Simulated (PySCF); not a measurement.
Gas-phase reaction: Si2C + 2 CH3SiH2 = 2 Si2H5 + 3 C

Method: PySCF energies plus ideal-gas RRHO corrections (1 bar). † marks an energy on the PBE0/def2-TZVP geometry and frequencies. MP2 freezes the core. Open shells (unrestricted): CH3SiH2 (multiplicity 2), Si2H5 (multiplicity 2), C (multiplicity 3); the rest are closed-shell singlets. Spin-orbit splitting is ignored; it lowers the true energy and changes the entropy of C. B3LYP is the form with VWN-RPA correlation. CH3SiH2, Si2H5: computed as isolated molecules; such fragments, hydroxides, amides, oligomers or adducts are transient or little studied in the gas. MP2 isn't extrapolated to the basis-set limit.

B3LYP/def2-TZVP† gives ΔH°(298 K) = 1737 kJ.

Problem. What do MP2/def2-SVP†, BLYP/def2-TZVP†, PBE0/def2-SVP† give?

Solution. MP2/def2-SVP†: 1768 kJ; BLYP/def2-TZVP†: 1768 kJ; PBE0/def2-SVP†: 1797 kJ. For scale, ΔH°(298 K) is 1737 kJ at this level, 1770 kJ at ωB97M-V/def2-TZVP†, and runs from 1152 to 2146 kJ over the 20 levels computed.
